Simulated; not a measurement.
# MgS/LiCl: short-period superlattices

How do the layer thicknesses change the gap of MgS/LiCl? The crystals are MgS rock salt(001) and LiCl rock salt(001), on a common net of side 3.698 Å (+0.0 % and +1.6 % against typed lattice constants near PBE's). Layer spacings come from each crystal relaxed along the normal on that net, and the joins take the mean spacing. The stacks are then relaxed. The first steps treat the bulk crystals alone. r2SCAN has lattice constants of its own, so the true strain differs.

Method: r2SCAN DFT, plane waves, PAW files, in the first sound run; inputs show where later runs differ.

Report form: the programs' logs are mostly left out.

The structure was built from a prototype and need not be the compound's stable phase.

## (1) Starting point

The structure is cubic, space group Fm-3m (No. 225). Conventional cell: a = 5.230 Å, b = 5.230 Å, c = 5.230 Å, α = 90.00°, β = 90.00°, γ = 90.00°. Nearest to S lie 6 Mg at 2.61 to 2.62 Å. Nearest to Mg lie 6 S at 2.61 to 2.62 Å. Farther neighbours and most contacts between anions are not listed.

## (2) Relaxing along the normal, strain 0, crystal MgS rock salt(001)

The crystal is held to the common net and relaxed along the normal.

input.yaml reads:

```yaml
crystal:
  lattice:
    - [3.698, 0.0, 0.0]
    - [0.0, 3.698, 0.0]
    - [0.0, 0.0, 5.2301667724]
  atoms:
    - { symbol: S, position: [0.0, 0.0, 0.0] }
    - { symbol: Mg, position: [0.5, 0.5, 0.0] }
    - { symbol: S, position: [0.5, 0.5, 0.5] }
    - { symbol: Mg, position: [0.0, 0.0, 0.5] }
kpoints:
  mp_grid: { grid: [6, 6, 6] }
scf:
  occupations: { method: fixed }
  max_iter: 120
hamiltonian:
  xc: r2scan
output: {}
relax:
  f_tol: 0.01
  max_steps: 40
  cell: { fix: [a, b, angles] }
```

Run with:

```bash
$ dft run input.yaml --threads 4 --pin off --max-ram 8192MiB --backend cpu --events-out ev --progress --plain --runs-dir out
```

It took 5.2 s on 4 threads of Arm Neoverse V2, shared host; peak memory 0.5 GiB; 19 s of CPU time.

Relaxation path:

```tsv
step	energy less that of the first step (eV)	largest force component (eV/Å)	pressure (GPa)	volume (Å³)
1	0.0000	0.0000	-1.19	71.52
2	-0.0019	0.0000	-0.81	71.17
3	-0.0024	0.0000	-0.53	70.92
4*	-0.0023	0.0000	-0.53	70.92
```

Relaxation steps marked * repeat the geometry before them on a plane-wave basis chosen anew for their cell, so energy and pressure can jump there.

The run keeps the 32 symmetry operations that it works with, so distortions that break them were not tested.

```tsv
cell as run	before	after	change
a (Å)	3.698	3.698	+0.0 %
b (Å)	3.698	3.698	+0.0 %
c (Å)	5.230	5.186	-0.8 %
volume (Å³/atom)	17.88	17.73	-0.8 %
```

The relaxed structure:

```xyz
4
Lattice="3.6980 0.0000 0.0000 0.0000 3.6980 0.0000 0.0000 0.0000 5.1864" Properties=species:S:1:pos:R:3 pbc="T T T"
S     0.0000    0.0000    0.0000
Mg    1.8490    1.8490    0.0000
S     1.8490    1.8490    2.5932
Mg    0.0000    0.0000    2.5932
```

Numbers from this step:

- free energy: -5671.1492 eV
- Fermi energy: 6.092 eV
- pressure: -0.5337 GPa

The cell shrank by 0.8 % in volume.

## (3) The bulk crystal and its band edges, strain 0, crystal MgS rock salt(001)

The band edges of this cell are searched, off the mesh as well.

input.yaml reads:

```yaml
crystal:
  lattice:
    - [3.698, 0.0, 0.0]
    - [0.0, 3.698, 0.0]
    - [0.0, 0.0, 5.1863766892]
  atoms:
    - { symbol: S, position: [0.0, 0.0, 0.0] }
    - { symbol: Mg, position: [0.5, 0.5, 0.0] }
    - { symbol: S, position: [0.5, 0.5, 0.5] }
    - { symbol: Mg, position: [0.0, 0.0, 0.5] }
kpoints:
  mp_grid: { grid: [8, 8, 6] }
  band_path: { path: [VBM, CBM], npoints: 24 }
scf:
  occupations: { method: fixed }
  max_iter: 120
hamiltonian:
  xc: r2scan
output:
  eigenvalues: true
checkpoint:
  write: MgS.run
  compress: false
  write_wavefunctions: false
```

Wall time 4.7 s (4 threads); peak memory 0.47 GiB; 17 s of CPU time.

This step gave:

| Property | Result |
| --- | --- |
| free energy | -5671.1504 eV |
| gap on the k-mesh | 3.406 eV |
| gap on path | 3.406 eV, by band count; negative where bands overlap |
| edge places on path | 0, 0 1/A along the path |

Levels at VBM (eV): -4.24, -1.75, -1.75, -0.04, 0.00, 0.00, 3.41, 4.57, 4.90.

The searched edges give 3.41 eV, as on the mesh.

## (4) Relaxing along the normal, strain 0.0155, crystal LiCl rock salt(001)

System of this step: LiCl. The structure is tetragonal, space group I4/mmm (No. 139). Conventional cell: a = 3.698 Å, b = 3.698 Å, c = 5.094 Å, α = 90.00°, β = 90.00°, γ = 90.00°. Nearest to Cl lie 6 Li at 2.55 to 2.61 Å. Nearest to Li lie 6 Cl at 2.55 to 2.61 Å. Farther neighbours and most contacts between anions are not listed.

input.yaml reads:

```yaml
crystal:
  lattice:
    - [3.698, 0.0, 0.0]
    - [0.0, 3.698, 0.0]
    - [0.0, 0.0, 5.0941667724]
  atoms:
    - { symbol: Cl, position: [0.0, 0.0, 0.0] }
    - { symbol: Li, position: [0.5, 0.5, 0.0] }
    - { symbol: Cl, position: [0.5, 0.5, 0.5] }
    - { symbol: Li, position: [0.0, 0.0, 0.5] }
kpoints:
  mp_grid: { grid: [6, 6, 6] }
scf:
  occupations: { method: fixed }
  max_iter: 120
hamiltonian:
  xc: r2scan
output: {}
relax:
  f_tol: 0.01
  max_steps: 40
  cell: { fix: [a, b, angles] }
```

The job ended after 4.1 s (4 threads; peak memory 0.49 GiB).

Step by step:

```tsv
step	energy less that of the first step (eV)	largest force component (eV/Å)	pressure (GPa)	volume (Å³)
1	0.0000	0.0000	-1.28	69.66
2	-0.0014	0.0000	-1.11	69.29
3	-0.0021	0.0000	-0.85	68.79
4*	-0.0020	0.0000	-0.85	68.79
```

Relaxation steps marked * repeat the geometry before them on a plane-wave basis chosen anew for their cell, so energy and pressure can jump there.

Forces are held to the 32 operations that the run works with; a distortion that breaks them can't arise in this run.

```tsv
conventional cell, symmetrised	before	after	change
a (Å)	3.698	3.698	+0.0 %
b (Å)	3.698	3.698	+0.0 %
c (Å)	5.094	5.030	-1.3 %
volume (Å³/atom)	17.42	17.20	-1.3 %
```

The relaxed structure:

```cif
data_structure
_symmetry_space_group_name_H-M 'P 1'
_symmetry_Int_Tables_number 1
_cell_length_a 3.6980
_cell_length_b 3.6980
_cell_length_c 5.0303
_cell_angle_alpha 90.000
_cell_angle_beta 90.000
_cell_angle_gamma 90.000
_cell_volume 68.79
loop_
_atom_site_label
_atom_site_type_symbol
_atom_site_fract_x
_atom_site_fract_y
_atom_site_fract_z
_atom_site_occupancy
Cl1 Cl 0.00000 0.00000 0.00000 1
Li2 Li 0.50000 0.50000 0.00000 1
Cl3 Cl 0.50000 0.50000 0.50000 1
Li4 Li 0.00000 0.00000 0.50000 1
```

Numbers from this step:

| Quantity | Value |
| --- | --- |
| free energy | -2585.5730 eV |
| Fermi energy | 1.196 eV |
| pressure | -0.8530 GPa |

## (5) The bulk crystal and its band edges, strain 0.0155, crystal LiCl rock salt(001)

The band edges of the next crystal.

input.yaml reads:

```yaml
crystal:
  lattice:
    - [3.698, 0.0, 0.0]
    - [0.0, 3.698, 0.0]
    - [0.0, 0.0, 5.0303006749]
  atoms:
    - { symbol: Cl, position: [0.0, 0.0, 0.0] }
    - { symbol: Li, position: [0.5, 0.5, 0.0] }
    - { symbol: Cl, position: [0.5, 0.5, 0.5] }
    - { symbol: Li, position: [0.0, 0.0, 0.5] }
kpoints:
  mp_grid: { grid: [8, 8, 6] }
  band_path: { path: [VBM, CBM], npoints: 24 }
scf:
  occupations: { method: fixed }
  max_iter: 120
hamiltonian:
  xc: r2scan
output:
  eigenvalues: true
checkpoint:
  write: LiCl.run
  compress: false
  write_wavefunctions: false
```

It took 3.5 s on 4 threads; peak memory 0.45 GiB; 13 s of CPU time.

Numbers from this step:

| Quantity | Value |
| --- | --- |
| gap on the k-mesh | 7.073 eV |
| gap on path | 7.073 eV, by band count; negative where bands overlap |
| edge places on path | 7.37e-4, 0.00424 1/A along the path |

The electronic bands at the labelled points (eV, zero at the Fermi level (highest filled level under fixed occupations); v1 is the highest filled band, c1 the lowest empty one):

```tsv
point	v4	v3	v2	v1	c1
VBM	-1.20	-0.12	0.00	0.00	7.07
halfway	-1.20	-0.12	0.00	0.00	7.07
CBM	-1.20	-0.12	0.00	0.00	7.07
```

The searched edges give 7.07 eV, as on the mesh.

## (6) Relaxing the interfaces, stack MgS 3 / LiCl 3, atomic layers of each crystal 3×3

System of this step: MgS (3) / LiCl (3). The cell holds 12 atoms: 3 S, 3 Mg, 3 Cl and 3 Li. Cell: a = 3.698 Å, b = 3.698 Å, c = 15.325 Å, α = 90.0°, β = 90.0°, γ = 90.0°. Regions: 0: MgS, 6 atoms (3 S and 3 Mg); 1: LiCl, 6 atoms (3 Cl and 3 Li). The structure's axis is c.

The stack is relaxed at a fixed cell, since the spacings at the joins were only estimated. The total length stays as laid.

input.yaml reads:

```yaml
crystal:
  lattice:
    - [3.698, 0.0, 0.0]
    - [0.0, 3.698, 0.0]
    - [0.0, 0.0, 15.3250160462]
  atoms:
    - { symbol: S, position: [0.0, 0.0, 0.0] }
    - { symbol: Mg, position: [0.5, 0.5, 0.0] }
    - { symbol: S, position: [0.5, 0.5, 0.1692127654] }
    - { symbol: Mg, position: [0.0, 0.0, 0.1692127654] }
    - { symbol: S, position: [0.0, 0.0, 0.3384255308] }
    - { symbol: Mg, position: [0.5, 0.5, 0.3384255308] }
    - { symbol: Cl, position: [0.5, 0.5, 0.5050921974] }
    - { symbol: Li, position: [0.0, 0.0, 0.5050921974] }
    - { symbol: Cl, position: [0.0, 0.0, 0.6692127654] }
    - { symbol: Li, position: [0.5, 0.5, 0.6692127654] }
    - { symbol: Cl, position: [0.5, 0.5, 0.8333333333] }
    - { symbol: Li, position: [0.0, 0.0, 0.8333333333] }
kpoints:
  mp_grid: { grid: [8, 8, 2] }
scf:
  occupations: { method: fixed }
  max_iter: 120
hamiltonian:
  xc: r2scan
output:
  eigenvalues: false
  forces: true
relax:
  f_tol: 0.02
  max_steps: 40
```

Wall time 22 s (4 threads); peak memory 1.1 GiB.

The steps of the relaxation:

```tsv
step	energy less that of the first step (eV)	largest force component (eV/Å)
1	0.0000	0.3963
2	-0.0325	0.0681
3	-0.0343	0.0291
4	-0.0346	0.0051
```

The run keeps the 16 symmetry operations that it works with, so distortions that break them were not tested.

The atoms that moved most (Å):

```tsv
atom	dx	dy	dz	length
Li12	0.000	0.000	0.048	0.048
Li8	0.000	0.000	-0.048	0.048
Mg6	0.000	0.000	-0.045	0.045
Mg2	0.000	0.000	0.045	0.045
Cl7	0.000	0.000	0.018	0.018
Cl11	0.000	0.000	-0.018	0.018
S1	0.000	0.000	-0.006	0.006
S5	0.000	0.000	0.006	0.006
```

Final coordinates:

```cif
data_structure
_symmetry_space_group_name_H-M 'P 1'
_symmetry_Int_Tables_number 1
_cell_length_a 3.6980
_cell_length_b 3.6980
_cell_length_c 15.3250
_cell_angle_alpha 90.000
_cell_angle_beta 90.000
_cell_angle_gamma 90.000
_cell_volume 209.57
loop_
_atom_site_label
_atom_site_type_symbol
_atom_site_fract_x
_atom_site_fract_y
_atom_site_fract_z
_atom_site_occupancy
S1 S 0.00000 0.00000 0.99958 1
Mg2 Mg 0.50000 0.50000 0.00296 1
S3 S 0.50000 0.50000 0.16921 1
Mg4 Mg 0.00000 0.00000 0.16921 1
S5 S 0.00000 0.00000 0.33885 1
Mg6 Mg 0.50000 0.50000 0.33546 1
Cl7 Cl 0.50000 0.50000 0.50624 1
Li8 Li 0.00000 0.00000 0.50193 1
Cl9 Cl 0.00000 0.00000 0.66921 1
Li10 Li 0.50000 0.50000 0.66921 1
Cl11 Cl 0.50000 0.50000 0.83218 1
Li12 Li 0.00000 0.00000 0.83649 1
```

Numbers from this step:

```
free energy  : -12384.9153 eV
Fermi energy : 4.478 eV
```

The largest force component on a free atom ends at 0.0051 eV/Å.

## (7) Band edges of the superlattice, atomic layers of each crystal 3×3, k-mesh 8×8×2

The band edges of this cell are searched, off the mesh as well. The next step's energy window follows from its gap.

input.yaml reads:

```yaml
crystal:
  lattice:
    - [3.698, 0.0, 0.0]
    - [0.0, 3.698, 0.0]
    - [0.0, 0.0, 15.3250160462]
  atoms:
    - { symbol: S, position: [0.0, 0.0, -0.0004239647] }
    - { symbol: Mg, position: [0.5, 0.5, 0.0029610112] }
    - { symbol: S, position: [0.5, 0.5, 0.1692127654] }
    - { symbol: Mg, position: [0.0, 0.0, 0.1692127654] }
    - { symbol: S, position: [0.0, 0.0, 0.3388494954] }
    - { symbol: Mg, position: [0.5, 0.5, 0.3354645196] }
    - { symbol: Cl, position: [0.5, 0.5, 0.5062443841] }
    - { symbol: Li, position: [0.0, 0.0, 0.5019309957] }
    - { symbol: Cl, position: [0.0, 0.0, 0.6692127654] }
    - { symbol: Li, position: [0.5, 0.5, 0.6692127654] }
    - { symbol: Cl, position: [0.5, 0.5, 0.8321811467] }
    - { symbol: Li, position: [0.0, 0.0, 0.836494535] }
kpoints:
  mp_grid: { grid: [8, 8, 2] }
  band_path: { path: [VBM, CBM], npoints: 24 }
scf:
  occupations: { method: fixed }
  max_iter: 120
hamiltonian:
  xc: r2scan
output:
  eigenvalues: true
  write_potential: true
  write_density: true
  volumetric_format: npy
  elf: true
```

Run time: 28 s. Hardware: 4 threads; peak memory 1.1 GiB.

Numbers from this step:

```yaml
gap_on_the_k_mesh: 3.950 eV
gap_on_path: 3.950 eV, by band count; negative where bands overlap
edge_places_on_path: 0, 1.201 1/A along the path
```

The electronic bands at the labelled points (eV, zero at the Fermi level (highest filled level under fixed occupations); v1 is the highest filled band, c1 the lowest empty one):

```tsv
point	v4	v3	v2	v1	c1	c2	c3	c4
VBM	-0.58	-0.35	0.00	0.00	4.19	4.96	5.38	5.40
halfway	-1.39	-1.04	-0.60	-0.51	6.17	6.33	6.46	6.91
CBM	-1.78	-1.78	-1.57	-1.21	3.95	4.72	5.04	5.73
```

Valence density in the ca plane at fractional y = 0.000, with atoms of S and Mg and Li and Cl within 0.2 Å of it. It is the smooth field of the valence electrons, not physical close to the nuclei.

Ten steps, logarithmic in the rise over the least value, from '0' (0 e/Å³) to '9' (25 e/Å³), each cell a mean:
```
2331127872012323321036510124334310156301233
3321002420012333210001100013443200011000123
2110000000001122110000000001221100000000012
1000000000000011000000000000000000000000001
0000000000000000000000000000000000000000000
0000000000000000000000000000000000000000000
1100000000000111100000000001111000000000011
3211001110001232210000000012332100000000122
3321015751012333321014300123444210034101233
1332128983113312321047620134224310267401232
```
Columns run along c (15.3 Å), rows up along a (3.7 Å). Atoms in or near the plane, at fractional coordinates: S at (0.00, 0.00), Mg at (0.17, 0.00), S at (0.34, 0.00), Li at (0.50, 0.00), Cl at (0.67, 0.00), Li at (0.84, 0.00).

ELF in the ca plane at fractional y = 0.000, with atoms of S and Mg and Li and Cl within 0.2 Å of it. It is the smooth field of the valence electrons, not physical close to the nuclei.

Ten even steps from '0' (0.11 × 1e-1) to '9' (9.83 × 1e-1), each cell a mean:
```
2688313331278723787139921688658871189406884
7886201210268878886101100578888851012005888
8763100000136788763000000157887520000002578
5421000000002455420000000013443100000000245
1100000000000111000000000000000000000000001
3210000000001232210000000001221000000000122
7652000000024677641000000036776310000001467
8875200000157888874000000378888740000004788
5787303330278856886116501688778861056206886
0588313231288601787159931788437871299606872
```
Columns run along c (15.3 Å), rows up along a (3.7 Å). Atoms in or near the plane, at fractional coordinates: S at (0.00, 0.00), Mg at (0.17, 0.00), S at (0.34, 0.00), Li at (0.50, 0.00), Cl at (0.67, 0.00), Li at (0.84, 0.00).

Electrostatic potential energy in the ca plane at fractional y = 0.000, with atoms of S and Mg and Li and Cl within 0.2 Å of it. With pseudopotentials it is smooth inside the atoms' cores, unlike the true potential.

Ten even steps from '0' (-38 eV) to '9' (9 eV), each cell a mean:
```
2168850005896121379852369972001799632589831
3589975357998533699986789996336899876899974
8899998888999988999999999999889999999999998
9999999999999999999999999999999999999999999
9999999999999999999999999999999999999999999
9999999999999999999999999999999999999999999
9999999889999999999999999999999999999999999
6799987678999766899988899998668999988899986
1279862026897311489964579984003899754689851
3158850004886132279841258971000698621489722
```
Columns run along c (15.3 Å; values clipped at the 3rd and 97th percentile), rows up along a (3.7 Å). Atoms in or near the plane, at fractional coordinates: S at (0.00, 0.00), Mg at (0.17, 0.00), S at (0.34, 0.00), Li at (0.50, 0.00), Cl at (0.67, 0.00), Li at (0.84, 0.00).

The searched edges give 3.95 eV, as on the mesh.

## (8) Minibands and complex bands along the stacking, atomic layers of each crystal 3×3, k-mesh 8×8×2

This step: r2SCAN DFT, plane waves, PAW files; complex bands by layer matching along the plane's normal.

The whole cell is now the period, so open channels are minibands and Im kz is the decay through the stack.

input.yaml, as its differences from that of step 7:

```diff
@@ -20,3 +20,2 @@
   mp_grid: { grid: [8, 8, 2] }
-  band_path: { path: [VBM, CBM], npoints: 24 }
 scf:
@@ -28,5 +27,6 @@
   eigenvalues: true
-  write_potential: true
-  write_density: true
-  volumetric_format: npy
-  elf: true
+  transmission:
+    leads: [[0, 0]]
+    kpoints: [[0.0, 0.0], [-0.5, -0.5]]
+    e_range: [-1.5, 5.45]
+    de: 0.1
```

It took 20 s on 4 threads; peak memory 1.2 GiB; 77 s of CPU time.

This step gave:

```yaml
decay_constant_at_the_filling_level_zone_centre: 0.3918 Å⁻¹
decay_constant_at_the_filling_level_slowest_listed_point: 0.3918 Å⁻¹
```

Lower lead, k parallel (0, 0); values up to 1.176 1/Å, a degenerate pair printed once or twice; energies at which all values exceed this have no row. The Im kz of the slowest decaying states by energy, zero at the highest filled level on the SCF mesh:

```tsv
energy (eV)	decay 1 (Å⁻¹)	decay 2 (Å⁻¹)	decay 3 (Å⁻¹)	decay 4 (Å⁻¹)
-1.5000	0.0635	0.339	1.10	-
-1.3000	0.159	0.232	1.10	-
-1.0000	0.202	0.316	1.11	-
-0.8000	0.208	0.311	1.14	-
-0.5000	0.164	0.254	-	-
-0.3000	0.132	0.328	1.10	-
0.0000	0.0235	0.264	1.03	-
0.2000	0.302	0.408	0.995	-
0.5000	0.339	0.504	0.953	-
0.7000	0.356	0.544	0.928	-
1.0000	0.375	0.590	0.894	1.15
1.2000	0.383	0.613	0.872	1.13
1.5000	0.391	0.642	0.842	1.10
1.7000	0.393	0.658	0.822	1.07
2.0000	0.392	0.677	0.793	1.03
2.2000	0.389	0.688	0.774	1.01
2.5000	0.380	0.701	0.747	0.965
2.7000	0.372	0.708	0.730	0.937
3.0000	0.356	0.707	0.716	0.892
3.2000	0.342	0.695	0.721	0.861
3.5000	0.315	0.692	0.726	0.812
3.7000	0.291	0.728	0.748	0.777
4.0000	0.232	0.584	0.721	0.730
4.2000	0.479	0.680	0.730	-
4.5000	0.288	0.328	0.613	0.730
4.7000	0.198	0.350	0.562	0.729
5.0000	0.316	0.469	0.726	-
5.2000	0.00521	0.269	0.383	0.724
```

Lower lead, k parallel (-0.5, -0.5); values up to 1.176 1/Å, a degenerate pair printed once or twice; energies at which all values exceed this have no row. Table of Im kz of the slowest decaying states by energy, zero at the highest filled level on the SCF mesh:

```tsv
energy (eV)	decay 1 (Å⁻¹)	decay 2 (Å⁻¹)	decay 3 (Å⁻¹)
-1.50	0.272	0.553	0.566
-1.30	0.324	0.583	0.600
-1.10	0.361	0.626	0.651
-0.90	0.390	0.648	0.767
-0.80	0.402	0.659	0.807
-0.60	0.423	0.680	0.872
-0.40	0.440	0.703	0.910
-0.20	0.454	0.730	0.915
0.00	0.465	0.774	0.898
0.20	0.475	0.876	0.946
0.40	0.482	0.779	0.854
0.60	0.488	0.727	0.834
0.70	0.490	0.710	0.824
0.90	0.494	0.681	0.805
1.10	0.496	0.657	0.787
1.30	0.497	0.635	0.770
1.50	0.497	0.614	0.752
1.70	0.496	0.593	0.734
1.90	0.493	0.572	0.716
2.00	0.492	0.562	0.707
2.20	0.488	0.540	0.689
2.40	0.483	0.517	0.669
2.60	0.477	0.492	0.650
2.80	0.466	0.470	0.629
3.00	0.436	0.462	0.607
3.20	0.403	0.452	0.584
3.30	0.385	0.447	0.572
3.50	0.342	0.436	0.547
3.70	0.283	0.424	0.519
3.90	0.165	0.410	0.488
4.10	0.194	0.395	0.453
4.30	0.222	0.378	0.409
4.50	0.217	0.349	0.358
4.70	0.184	0.190	0.336
4.80	0.165	0.248	0.324
5.00	0.297	0.311	-
5.20	0.156	0.264	0.325
5.40	0.195	0.221	0.324
```

At +2.00 eV, the grid energy nearest the filling level (the middle of the gap on the SCF mesh), the slowest state at the listed wavevectors decays with κ = 0.392 Å⁻¹, its amplitude falling by e over 2.6 Å.

(Continued in part 2 of 2.)

[Logs are printed without paths, hosts, clocks, repeated set-up lines and the standing remarks that a program may print on its own settings, such as how far it seeks lower states.]

[Hosts, paths, dates, database ids (printed as entryN), source tags and the programs' standing remarks are cut or masked in the printed files.]
